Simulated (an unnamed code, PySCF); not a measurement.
The pair A = PH3 (SMILES P) (first 4 atoms), B = C2H3F (SMILES C=CF); geometry from B3LYP-D3(BJ)/def2-TZVP.
(charge 0, multiplicity 1):
```xyz
10

P      0.010    -0.004     0.457
H      0.664     1.252     0.519
H     -0.118     0.024    -0.956
H     -1.274     0.549     0.682
C      0.401    -0.588     4.329
C     -0.010     0.653     4.486
F     -0.287     1.457     3.436
H      0.536    -1.021     3.347
H      0.608    -1.188     5.202
H     -0.171     1.161     5.428
```

Rows in 6-31G* carry no dispersion term and start afresh at each structure (6-31G* with six Cartesian d functions). MP2/6-31G* freezes PySCF's default core.

Codes used: the unnamed code with Gaussian orbitals; PySCF for 6-31G* rows. Values without a source in brackets are computed.

Total energies (hartree), monomers frozen at their geometry in the pair:

```
structure              PBE/def2-TZVPPD  B3LYP/6-31G*    MP2/6-31G*
---------------------  ---------------  ------------  ------------
AB                        -520.6868928  -520.9622715  -519.8583878
A in the pair's basis     -342.9840885  -343.1403712  -342.5521456
B in the pair's basis     -177.7017037  -177.8216934  -177.3054693
A                         -342.9839970  -343.1402107  -342.5516524
B                         -177.7016706  -177.8195045  -177.3032185
```

Task: Work out the interaction energy without and with the counterpoise correction, and the superposition error, for each level.

Result: 
E(AB) − E(A) − E(B), times 627.509 kcal/mol, with the monomers in their own basis and then in the pair's basis:
- PBE/def2-TZVPPD: -0.77 uncorrected, -0.69 corrected; the monomers gain 0.08 kcal/mol from borrowed functions
- B3LYP/6-31G*: -1.60 uncorrected, -0.13 corrected; the monomers gain 1.47 kcal/mol from borrowed functions
- MP2/6-31G*: -2.21 uncorrected, -0.48 corrected; the monomers gain 1.72 kcal/mol from borrowed functions
